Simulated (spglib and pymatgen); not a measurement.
CeCoGe3 in I4mm

Space group I4mm (No. 107); a = b = 4.2973 Å, c = 9.7825 Å, α = β = γ = 90.00°

```csv
atom,site,symmetry,x,y,z
Ce,2a,4mm,0.0000,0.0000,0.3364
Co,2a,4mm,0.0000,0.0000,0.0030
Ge,4b,2mm.,0.0000,0.5000,0.0962
Ge,2a,4mm,0.0000,0.0000,0.7704
```

Question: Do the factor-group analysis of the Γ-point phonons.

Answer: Point group 4mm, 5 atoms in the primitive cell, 15 modes. Γ = 4A1 + B1 + 5E. Acoustic: A1 + E. IR active: 3A1 + 4E. Raman active: 3A1 + B1 + 4E. Silent: none. (Labels as in phonopy's character tables, standard setting.)

Question: Can this crystal be polar, piezoelectric or chiral, and how many independent tensor components has it?

Answer: 
| Item | Value |
|---|---|
| Point group | 4mm |
| Centre of inversion | no |
| Chiral (Sohncke) group | no |
| Spontaneous polarisation | allowed, components z |
| Dielectric tensor | 2 independent; non-zero ε11, ε22, ε33 |
| Piezoelectric tensor | 3 independent; non-zero d15, d24, d31, d32, d33 |
| Elastic tensor | 6 independent; non-zero C11, C12, C13, C22, C23, C33, C44, C55, C66 |

(Cartesian frame: a along x, b in the xy plane; Voigt indices.)

Structure: Materials Project mp-21116, relaxed with DFT. (spglib and pymatgen; tolerance 0.01 Å.)
